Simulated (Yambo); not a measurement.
Yambo run on BP (wurtzite, space group P6_3mc, No. 186). The wavefunctions come from this Quantum ESPRESSO step (PBE, PseudoDojo standard norm-conserving files, scalar-relativistic):

```
&CONTROL
  calculation = 'nscf'
  pseudo_dir = './pseudo'
  outdir = './out'
/
&SYSTEM
  ibrav = 0
  nat = 4
  ntyp = 2
  ecutwfc = 76.0
  ecutrho = 304.0
  occupations = 'fixed'
  force_symmorphic = .true.
  nbnd = 85
/
&ELECTRONS
  conv_thr = 4e-09
  diago_full_acc = .true.
  diago_thr_init = 1e-08
/
ATOMIC_SPECIES
B 10.8100 B.upf
P 30.9738 P.upf
CELL_PARAMETERS angstrom
  3.188319950000   0.000000000000   0.000000000000
 -1.594159975000   2.761166072000   0.000000000000
  0.000000000000   0.000000000000   5.290070000000
ATOMIC_POSITIONS crystal
B   0.666666667000   0.333333333000   0.500410000000
B   0.333333333000   0.666666667000   0.000410000000
P   0.666666667000   0.333333333000   0.874590000000
P   0.333333333000   0.666666667000   0.374590000000
K_POINTS automatic
6 6 4 0 0 0
```

Yambo input:

```
rim_cut
gw0
dyson
el_el_corr
HF_and_locXC
ppa
em1d
RandQpts= 1000000
RandGvec= 1 Ry
EXXRLvcs= 76 Ry
VXCRLvcs= 304 Ry
Chimod= "HARTREE"
% BndsRnXp
 1 | 84 |
%
NGsBlkXp= 8 Ry
% LongDrXp
 1.0 | 1.0 | 1.0 |
%
PPAPntXp= 27.2114 eV
% GbndRnge
 1 | 84 |
%
GTermKind= "BG"
DysSolver= "n"
ExtendOut
% QPkrange
 1 | 1 | 8 | 9 |
 3 | 3 | 8 | 9 |
 10 | 10 | 8 | 9 |
 12 | 12 | 8 | 9 |
 19 | 19 | 8 | 9 |
 21 | 21 | 8 | 9 |
%
```

k points by index: 1 = Γ, 3 = A, 10 = M, 12 = L, 19 = K, 21 = H.

Resulting energies as the program prints them:

```
#    K-point    Band    Eo [eV]    E [eV]    E-Eo [eV]    Vxc [eV]    Vnlxc [eV]    Sc|Eo [eV]    Sc|E [eV]    dSc/dw|Eo [eV]    Re(Z)    Im(Z)
#
    1    8    0.000000    -0.463881    -0.463881    -13.44416    -15.01805    0.992183    1.110017    -6.911362    0.797454    -0.001183
    1    9    2.750358    3.070605    0.320247    -11.83272    -7.158878    -4.273482    -4.353594    -6.805037    0.799947    -0.001237
    3    8    -1.289884    -1.830756    -0.540873    -13.13046    -15.22872    1.417013    1.557382    -7.061083    0.793970    -0.001224
    3    9    3.697172    4.032188    0.335016    -12.16124    -7.091043    -4.649785    -4.735180    -6.933934    0.796927    -0.001209
    10    8    -2.073299    -2.666512    -0.593213    -13.04396    -15.54296    1.748456    1.905783    -7.215813    0.790402    -0.001247
    10    9    1.192774    1.397933    0.205159    -10.87560    -6.561218    -4.061328    -4.109221    -6.349442    0.810806    -0.001149
    12    8    -3.340105    -3.981754    -0.641649    -12.77750    -15.69843    2.103128    2.279284    -7.469266    0.784625    -0.001473
    12    9    2.183079    2.407012    0.223933    -11.13273    -6.566597    -4.288567    -4.342196    -6.514024    0.806849    -0.001179
    19    8    -4.811115    -5.514832    -0.703717    -12.13393    -15.64307    2.603173    2.805419    -7.819804    0.776775    -0.737387E-3
    19    9    1.038641    1.194722    0.156081    -10.11763    -6.005174    -3.921174    -3.956374    -6.133498    0.816057    -0.001130
    21    8    -2.858797    -3.484004    -0.625207    -12.89704    -15.64444    1.956100    2.122186    -7.228273    0.790117    -0.526855E-3
    21    9    3.148875    3.463273    0.314399    -11.63593    -6.746617    -4.497693    -4.574915    -6.682411    0.802842    -0.650739E-3
```
(The two width columns are left out.) Convergence of these settings isn't established.

Geometry of the Materials Project entry, not relaxed at this level.

This is not the ordinary phase of the substance; no match was found in the copy of COD used, and its stability was not checked.
